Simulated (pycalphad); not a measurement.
# Phase fractions of Al-12.9W (at.%)

CALPHAD calculation (pycalphad, COST 507 light-alloy database (1999)), 1 atm. The data set is of 1999 and partly superseded. Phase fractions are per mole of atoms.

| T (°C) | liquid | AL4W | AL5W | AL12W |
|---|---|---|---|---|
| 1337 | 1.000 | - | - | - |
| 1257 | 0.481 | 0.519 | - | - |
| 1177 | 0.410 | 0.590 | - | - |
| 1097 | 0.383 | 0.617 | - | - |
| 1017 | 0.370 | 0.630 | - | - |
| 937 | 0.363 | 0.637 | - | - |
| 857 | 0.229 | - | 0.771 | - |
| 777 | 0.227 | - | 0.773 | - |
| 697 | 0.226 | - | 0.774 | - |
| 617 | - | - | 0.580 | 0.420 |
| 537 | - | - | 0.580 | 0.420 |
| 457 | - | - | 0.580 | 0.420 |
| 377 | - | - | 0.580 | 0.420 |
| 297 | - | - | 0.580 | 0.420 |

Database names, with the compositions (at.%) that they take in these runs: AL4W: Al 80 W 20; AL5W: Al 83 W 17; AL12W: Al 92 W 8.
